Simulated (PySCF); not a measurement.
Gas-phase reaction: Si + SiO₂ → Si₂O₂

Computed with PySCF (xtb for GFN2) and rigid-rotor harmonic-oscillator thermochemistry at 1 bar. † marks an energy on the PBE0/def2-TZVP geometry and frequencies; other levels use their own. CCSD(T) freezes the core. 6-31G* has spherical d functions here. Open shells (unrestricted): Si (multiplicity 3, electronic degeneracy 9); the rest are closed-shell singlets. GFN2 has no spin-polarisation term. Spin-orbit splitting is ignored; it lowers the true energy and changes the entropy of Si. B3LYP is the form with VWN-RPA correlation. Si₂O₂: computed as isolated molecules; such fragments, hydroxides, amides, oligomers or adducts are transient or little studied in the gas. CCSD(T) isn't extrapolated to the basis-set limit; its ΔH°(298 K) is -539.6 kJ in def2-SVP and -576.5 kJ in def2-TZVPP. The harmonic model lacks anharmonicity and excited electronic states, which grow with temperature; levels with a mode under 35 cm⁻¹ are left out. Warning, large T1 diagnostic: SiO₂ (CCSD(T)/def2-SVP†).

ΔH° and ΔS° at 298 K: B3LYP/def2-TZVP† -570 kJ, -129 J/K; CCSD(T)/def2-SVP† -540 kJ, -129 J/K; GFN2-xTB -309 kJ, -122 J/K; HF/6-31G* -533 kJ, -130 J/K; M06-2X/def2-TZVP† -632 kJ, -129 J/K; PBE/def2-SVP -557 kJ, -126 J/K.

With the heat capacities included, give log10 K (1 bar) at 500, 1000, 1400, 1600, 2000 K from B3LYP/def2-TZVP†, CCSD(T)/def2-SVP†, GFN2-xTB, HF/6-31G*, M06-2X/def2-TZVP†, PBE/def2-SVP.


```json
[
 {"T (K)": "500", "B3LYP/def2-TZVP†": "52.8", "CCSD(T)/def2-SVP†": "49.6", "GFN2-xTB": "25.9", "HF/6-31G*": "48.8", "M06-2X/def2-TZVP†": "59.2", "PBE/def2-SVP": "51.6"},
 {"T (K)": "1000", "B3LYP/def2-TZVP†": "23.0", "CCSD(T)/def2-SVP†": "21.4", "GFN2-xTB": "9.8", "HF/6-31G*": "20.9", "M06-2X/def2-TZVP†": "26.2", "PBE/def2-SVP": "22.4"},
 {"T (K)": "1400", "B3LYP/def2-TZVP†": "14.4", "CCSD(T)/def2-SVP†": "13.3", "GFN2-xTB": "5.2", "HF/6-31G*": "13.0", "M06-2X/def2-TZVP†": "16.7", "PBE/def2-SVP": "14.1"},
 {"T (K)": "1600", "B3LYP/def2-TZVP†": "11.8", "CCSD(T)/def2-SVP†": "10.8", "GFN2-xTB": "3.8", "HF/6-31G*": "10.5", "M06-2X/def2-TZVP†": "13.8", "PBE/def2-SVP": "11.5"},
 {"T (K)": "2000", "B3LYP/def2-TZVP†": "8.0", "CCSD(T)/def2-SVP†": "7.2", "GFN2-xTB": "1.8", "HF/6-31G*": "7.0", "M06-2X/def2-TZVP†": "9.6", "PBE/def2-SVP": "7.9"}
]
```
